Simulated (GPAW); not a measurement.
**V2CCl2 MXene monolayer: work function by functional and basis**

Wanted: work functions and dipole of V2CCl2 MXene monolayer, with the cost of each level.

Program: GPAW 26.7.0. Level of theory: GPAW, PAW setups; layer in a repeated cell with vacuum, relaxation of atoms and in-plane cell, in the first sound run; inputs show where later runs differ. Results are calculated unless marked as measured.

Report form: the programs' logs are mostly left out.

## Step 1: Starting point

The cell holds 5 atoms: 2 Cl, 2 V and 1 C. Its edges and angles: a = 3.012 Å, b = 3.012 Å, c = 19.676 Å, α = 90.0°, β = 90.0°, γ = 120.0°. Vacuum lies along c.

## Step 2: Relaxing the atoms

Forces are removed first; all later runs use this geometry.

run.py

```python
import json
import numpy as np
from ase import Atoms
from ase.filters import FrechetCellFilter
from ase.optimize import BFGS
from gpaw import GPAW, PW

slab = Atoms(
    ['Cl', 'V', 'C', 'V', 'Cl'],
    positions=[
        [-0.00000, 1.73907, 7.00000],
        [1.50608, 0.86953, 8.64962],
        [0.00000, 0.00000, 9.83814],
        [-0.00000, 1.73907, 11.02665],
        [1.50608, 0.86953, 12.67628]],
    cell=[[3.01215, 0.0, 0.0], [-1.50608, 2.6086, 0.0], [0.0, 0.0, 19.6763]],
    pbc=[True, True, True],
    magmoms=[0.0, 2.0, 0.0, 2.0, 0.0])

slab.calc = GPAW(mode=PW(600), xc='PBE', kpts={'size': (12, 12, 1), 'gamma': True},
                 occupations={'name': 'fermi-dirac', 'width': 0.05}, nbands='160%',
                 convergence={'density': 1e-05}, maxiter=200,
                 symmetry={'tolerance': 1e-3}, txt='slab.txt')
result = {}
# The in-plane cell is free; stress needs a cell that repeats along all three vectors
path = []
opt = BFGS(FrechetCellFilter(slab, mask=[1, 1, 0, 0, 0, 1]), maxstep=0.2)
opt.attach(lambda: path.append((slab.get_potential_energy(), slab.positions.tolist(), slab.get_forces().tolist())))
result['relaxed'] = bool(opt.run(fmax=0.02, steps=45))
result['path'] = path
result['cell'] = slab.cell.tolist()
print('in-plane lattice', slab.cell.cellpar().round(4)[[0, 1, 5]])
energy = slab.get_potential_energy()
fermi = slab.calc.get_fermi_level()
v = slab.calc.get_electrostatic_potential().mean((0, 1)) - fermi
n = slab.calc.get_pseudo_density().mean((0, 1))
L = slab.cell[2, 2]
z = np.arange(len(v)) * L / len(v)
low, high = slab.positions[:, 2].min(), slab.positions[:, 2].max()
below, above = np.interp([low - 4.8, high + 4.8], z, v)
slopes = [np.interp(x, z, np.gradient(v, z)) for x in (low - 4.8, high + 4.8)]
eps = np.array([[slab.calc.get_eigenvalues(k, s) for k in range(len(slab.calc.get_ibz_k_points()))]
                for s in range(slab.calc.get_number_of_spins())]) - fermi
top, bottom = eps[eps < 0].max(), eps[eps > 0].min()
dipole = slab.get_dipole_moment()[2]
print(f'energy {energy:.4f} eV, Fermi level {fermi:.4f} eV, dipole {dipole:.5f} e A')
print(f'potential 4.8 A off the faces, from the Fermi level: lower {below:.4f} eV, upper {above:.4f} eV')
print(f'slope of the potential there: lower {slopes[0]:.5f}, upper {slopes[1]:.5f} eV/A')
print(f'nearest levels on the mesh: {top:.4f} and {bottom:.4f} eV')
print('magnetic moment', round(slab.get_magnetic_moment(), 3))
result.update(energy=energy, fermi=fermi, dipole=dipole, below=below, above=above, slopes=slopes, edges=[top, bottom],
              z=z.tolist(), v=v.tolist(), n=n.tolist(), positions=slab.positions.tolist(),
              forces=slab.get_forces(apply_constraint=False).tolist(), moments=slab.get_magnetic_moments().tolist())
json.dump(result, open('result.json', 'w'))
```

On the command line:

```bash
OMP_NUM_THREADS=1 OPENBLAS_NUM_THREADS=1 python run.py
```

Elapsed: 26 min, on 1 thread of Intel Xeon Platinum 8488C (Sapphire Rapids), shared host; peak memory 0.77 GiB.

This step gave:

- dipole along the normal: -3.43e-4 e·Å
- levels nearest the Fermi level on the mesh: -0.003400, 0.02040 eV from the Fermi level
- sum of the site moments: 0 μB

The electrostatic potential energy of an electron (without an applied field's), less the Fermi level, planar mean oscillates, so the rows of the table below give means over windows of 1.49 Å about each position, cut where the curve ends. Its maxima inside the range that stand out by 2 % of the span (Å: eV): 8.0: -3.44, 9.5: -10.8, 10.2: -10.8, 11.7: -3.44. Its minima: 7.2: -19.0, 9.0: -15.0, 9.8: -13.8, 10.7: -15.0, 12.5: -19.0.

The electrostatic potential energy of an electron (without an applied field's), less the Fermi level, planar mean by z; means over each step:

```
z (Å)  electrostatic potential energy of an electron (without an applied field's), less the Fermi level, planar mean (eV)
 0.74                                                                                                                4.71
 2.23                                                                                                                4.71
 3.72                                                                                                                4.71
 5.21                                                                                                                4.57
 6.70                                                                                                               -6.13
 8.19                                                                                                               -8.37
 9.68                                                                                                               -12.3
11.17                                                                                                               -9.25
12.66                                                                                                               -8.82
14.15                                                                                                                4.33
15.64                                                                                                                4.71
17.13                                                                                                                4.71
18.62                                                                                                                4.71
```

Pseudo valence density, planar mean against z:

```
z (Å)  pseudo valence density, planar mean (e/Å³)
 0.00                                           0
 0.53                                           0
 1.05                                           0
 1.58                                           0
 2.11                                           0
 2.64                                           0
 3.16                                      3.9e-6
 3.69                                      2.1e-5
 4.22                                      1.2e-4
 4.74                                      6.8e-4
 5.27                                     0.00407
 5.80                                      0.0253
 6.32                                       0.153
 6.85                                       0.499
 7.38                                       0.541
 7.91                                       0.386
 8.43                                       0.587
 8.96                                        1.74
 9.49                                       0.704
10.01                                       0.637
10.54                                        1.38
11.07                                        1.07
11.60                                       0.325
12.12                                       0.558
12.65                                       0.519
13.18                                       0.257
13.70                                      0.0468
14.23                                     0.00745
14.76                                     0.00123
15.28                                      2.1e-4
15.81                                      3.7e-5
16.34                                      6.6e-6
16.87                                           0
17.39                                           0
17.92                                           0
18.45                                           0
18.97                                           0
19.50                                           0
```

The relaxation lowered the energy of the cell by 0.878 eV (energies extrapolated to zero smearing; the optimiser's log prints free energies). The largest force left on a free atom is 0.016 eV/Å.

## Step 3: Plane waves, PBE

The work function is the vacuum plateau of the electrostatic potential less the Fermi level; a dipole layer lets the two faces have plateaus of their own.

This step: GPAW, PAW setups; slab in vacuum (GPAW 26.7.0).

The cell differs from the one that the last finished run ended in (c 19.676 → 19.239 Å).

Changes to run.py since step 2:

```diff
@@ -3,4 +3,2 @@
 from ase import Atoms
-from ase.filters import FrechetCellFilter
-from ase.optimize import BFGS
 from gpaw import GPAW, PW
@@ -10,24 +8,17 @@
     positions=[
-        [-0.00000, 1.73907, 7.00000],
-        [1.50608, 0.86953, 8.64962],
-        [0.00000, 0.00000, 9.83814],
-        [-0.00000, 1.73907, 11.02665],
-        [1.50608, 0.86953, 12.67628]],
-    cell=[[3.01215, 0.0, 0.0], [-1.50608, 2.6086, 0.0], [0.0, 0.0, 19.6763]],
-    pbc=[True, True, True],
+        [0.00000, 1.84650, 7.00000],
+        [1.59912, 0.92324, 8.68245],
+        [-0.00000, -0.00000, 9.61942],
+        [0.00000, 1.84650, 10.55637],
+        [1.59912, 0.92324, 12.23883]],
+    cell=[[3.19822, 0.0, 0.0], [-1.59912, 2.76974, 0.0], [0.0, 0.0, 19.2388]],
+    pbc=[True, True, False],
     magmoms=[0.0, 2.0, 0.0, 2.0, 0.0])
 
-slab.calc = GPAW(mode=PW(600), xc='PBE', kpts={'size': (12, 12, 1), 'gamma': True},
+slab.calc = GPAW(mode=PW(500), xc='PBE', kpts={'size': (12, 12, 1), 'gamma': True},
                  occupations={'name': 'fermi-dirac', 'width': 0.05}, nbands='160%',
                  convergence={'density': 1e-05}, maxiter=200,
+                 poissonsolver={'dipolelayer': 'xy'},
                  symmetry={'tolerance': 1e-3}, txt='slab.txt')
 result = {}
-# The in-plane cell is free; stress needs a cell that repeats along all three vectors
-path = []
-opt = BFGS(FrechetCellFilter(slab, mask=[1, 1, 0, 0, 0, 1]), maxstep=0.2)
-opt.attach(lambda: path.append((slab.get_potential_energy(), slab.positions.tolist(), slab.get_forces().tolist())))
-result['relaxed'] = bool(opt.run(fmax=0.02, steps=45))
-result['path'] = path
-result['cell'] = slab.cell.tolist()
-print('in-plane lattice', slab.cell.cellpar().round(4)[[0, 1, 5]])
 energy = slab.get_potential_energy()
```

Elapsed: 2.9 min, on 1 thread; peak memory 0.34 GiB.

Numbers from this step:

* dipole along the normal: 3.76e-4 e·Å
* levels nearest the Fermi level on the mesh: -0.003249, 0.02022 eV from the Fermi level
* upper work function: 4.706 eV
* lower work function: 4.714 eV

The electrostatic potential energy of an electron (without an applied field's), less the Fermi level, planar mean oscillates, so the rows of the table below give means over windows of 1.44 Å about each position, cut where the curve ends. Its maxima inside the range that stand out by 2 % of the span (Å: eV): 7.8: -3.43, 9.2: -10.8, 10.0: -10.8, 11.4: -3.43. Its minima: 7.0: -19.1, 8.7: -15.0, 9.6: -13.8, 10.6: -15.0, 12.2: -19.1.

Electrostatic potential energy of an electron (without an applied field's), less the Fermi level, planar mean against z; means over each step:

```
z (Å)  electrostatic potential energy of an electron (without an applied field's), less the Fermi level, planar mean (eV)
 0.72                                                                                                                4.71
 2.16                                                                                                                4.71
 3.60                                                                                                                4.71
 5.04                                                                                                                4.57
 6.48                                                                                                               -6.07
 7.92                                                                                                               -8.14
 9.36                                                                                                               -12.6
10.80                                                                                                               -10.1
12.24                                                                                                               -9.96
13.68                                                                                                                3.83
15.12                                                                                                                4.70
16.56                                                                                                                4.71
18.00                                                                                                                4.71
```

The pseudo valence density, planar mean oscillates, so the rows of the table below give means over windows of 1.35 Å about each position, cut where the curve ends. Its maxima inside the range that stand out by 2 % of the span (Å: e/Å³): 7.3: 0.562, 8.7: 1.75, 10.6: 1.75, 11.9: 0.562. Its minima: 7.9: 0.322, 9.6: 0.625, 11.4: 0.322.

The pseudo valence density, planar mean by z; means over each step:

```
z (Å)  pseudo valence density, planar mean (e/Å³)
 3.38                                      3.3e-5
 4.73                                     0.00305
 6.08                                       0.202
 7.43                                       0.464
 8.78                                        1.09
10.13                                        1.05
11.48                                       0.532
12.83                                       0.323
14.18                                     0.00996
15.53                                      1.0e-4
```

The potential is flat to 4.6e-5 eV/Å where it is read, so the vacuum is wide enough.

## Step 4: Self-consistent run: xc = "RPBE"

The same geometry under RPBE, to see how far the functional moves the levels against the vacuum.

Changes to run.py since step 3:

```diff
@@ -17,3 +17,3 @@
 
-slab.calc = GPAW(mode=PW(500), xc='PBE', kpts={'size': (12, 12, 1), 'gamma': True},
+slab.calc = GPAW(mode=PW(500), xc='RPBE', kpts={'size': (12, 12, 1), 'gamma': True},
                  occupations={'name': 'fermi-dirac', 'width': 0.05}, nbands='160%',
```

It took 3.1 min on 1 thread; peak memory 0.34 GiB.

Numbers from this step:

```yaml
dipole_along_the_normal: 3.75e-4 e·Å
levels_nearest_the_fermi_level_on_the_mesh: -0.005583, 0.02099 eV from the Fermi level
upper_work_function: 4.611 eV
lower_work_function: 4.619 eV
```

The electrostatic potential energy of an electron (without an applied field's), less the Fermi level, planar mean oscillates, so the rows of the table below give means over windows of 1.44 Å about each position, cut where the curve ends. Its maxima inside the range that stand out by 2 % of the span (Å: eV): 7.8: -3.54, 9.2: -10.9, 10.0: -10.9, 11.4: -3.55. Its minima: 7.0: -19.2, 8.7: -15.1, 9.6: -14.0, 10.6: -15.1, 12.2: -19.2.

Electrostatic potential energy of an electron (without an applied field's), less the Fermi level, planar mean against z; means over each step:

z (Å), electrostatic potential energy of an electron (without an applied field's), less the Fermi level, planar mean (eV) and a bar from the least value:
```
     0.72        4.6 ##############################
     2.16        4.6 ##############################
     3.60        4.6 ##############################
     5.04        4.5 ##############################
     6.48       -6.2 ###########
     7.92       -8.2 ########
     9.36      -12.7 
    10.80      -10.2 ####
    12.24      -10.0 #####
    13.68        3.7 ############################
    15.12        4.6 ##############################
    16.56        4.6 ##############################
    18.00        4.6 ##############################
```

The pseudo valence density, planar mean oscillates, so the rows of the table below give means over windows of 1.35 Å about each position, cut where the curve ends. Its maxima inside the range that stand out by 2 % of the span (Å: e/Å³): 7.3: 0.562, 8.7: 1.75, 10.6: 1.75, 11.9: 0.562. Its minima: 7.9: 0.322, 9.6: 0.624, 11.4: 0.322.

The pseudo valence density, planar mean by z; means over each step:

```
z (Å)  pseudo valence density, planar mean (e/Å³)
 3.38                                      3.5e-5
 4.73                                     0.00305
 6.08                                       0.202
 7.43                                       0.464
 8.78                                        1.09
10.13                                        1.05
11.48                                       0.532
12.83                                       0.324
14.18                                     0.00989
15.53                                      1.1e-4
```

Force by atom:

```
atom  x (eV/Å)  y (eV/Å)  z (eV/Å)   size
 Cl1     0.000     0.000    -0.211  0.211
  V2     0.000     0.000    -0.111  0.111
  C3     0.000     0.000     0.000  0.000
  V4     0.000     0.000     0.111  0.111
 Cl5     0.000     0.000     0.211  0.211
```

The upper face's work function is 4.611 eV, against 4.706 eV in the first plane-wave PBE run at this geometry.

## Step 5: OptPBE vdW: xc = "optPBE-vdW"

The same geometry under optPBE-vdW, to see how far the functional moves the levels against the vacuum (the van der Waals functionals take revPBE setups).

Changes to run.py since step 4:

```diff
@@ -17,3 +17,3 @@
 
-slab.calc = GPAW(mode=PW(500), xc='RPBE', kpts={'size': (12, 12, 1), 'gamma': True},
+slab.calc = GPAW(mode=PW(500), xc='optPBE-vdW', kpts={'size': (12, 12, 1), 'gamma': True},
                  occupations={'name': 'fermi-dirac', 'width': 0.05}, nbands='160%',
```

Elapsed: 2.6 min, on 1 thread; peak memory 0.52 GiB.

This step gave:

| Item | Value |
| --- | --- |
| dipole along the normal | 3.74e-4 e·Å |
| levels nearest the Fermi level on the mesh | -0.01317, 0.01178 eV from the Fermi level |
| upper work function | 4.991 eV |
| lower work function | 5.000 eV |

The electrostatic potential energy of an electron (without an applied field's), less the Fermi level, planar mean oscillates, so the rows of the table below give means over windows of 1.44 Å about each position, cut where the curve ends. Its maxima inside the range that stand out by 2 % of the span (Å: eV): 7.8: -3.37, 9.2: -10.7, 10.0: -10.7, 11.4: -3.38. Its minima: 7.0: -18.9, 8.7: -14.9, 9.6: -13.8, 10.6: -14.9, 12.2: -18.9.

The electrostatic potential energy of an electron (without an applied field's), less the Fermi level, planar mean by z; means over each step:

```
z (Å)  electrostatic potential energy of an electron (without an applied field's), less the Fermi level, planar mean (eV)
 0.72                                                                                                                5.00
 2.16                                                                                                                5.00
 3.60                                                                                                                5.00
 5.04                                                                                                                4.84
 6.48                                                                                                               -5.89
 7.92                                                                                                               -8.06
 9.36                                                                                                               -12.5
10.80                                                                                                               -9.99
12.24                                                                                                               -9.83
13.68                                                                                                                4.07
15.12                                                                                                                4.98
16.56                                                                                                                4.99
18.00                                                                                                                4.99
```

The upper face's work function is 4.991 eV, against 4.706 eV in the first plane-wave PBE run at this geometry.

## Step 6: Self-consistent run: xc = "LDA"

The same geometry under LDA, to see how far the functional moves the levels against the vacuum.

Changes to run.py since step 5:

```diff
@@ -17,3 +17,3 @@
 
-slab.calc = GPAW(mode=PW(500), xc='optPBE-vdW', kpts={'size': (12, 12, 1), 'gamma': True},
+slab.calc = GPAW(mode=PW(500), xc='LDA', kpts={'size': (12, 12, 1), 'gamma': True},
                  occupations={'name': 'fermi-dirac', 'width': 0.05}, nbands='160%',
```

Run time: 2 min. Hardware: 1 thread; peak memory 0.33 GiB.

Numbers from this step:

* dipole along the normal: 3.78e-4 e·Å
* levels nearest the Fermi level on the mesh: -0.1296, 0.004658 eV from the Fermi level
* upper work function: 4.959 eV
* lower work function: 4.967 eV

The upper face's work function is 4.959 eV, against 4.706 eV in the first plane-wave PBE run at this geometry.

(Continued in part 2 of 2.)

[Logs are printed without paths, hosts, clocks, repeated set-up lines and the standing remarks that a program may print on its own settings, such as how far it seeks lower states.]

[Hosts, paths, dates, database ids (printed as entryN), source tags and the programs' standing remarks are cut or masked in the printed files.]
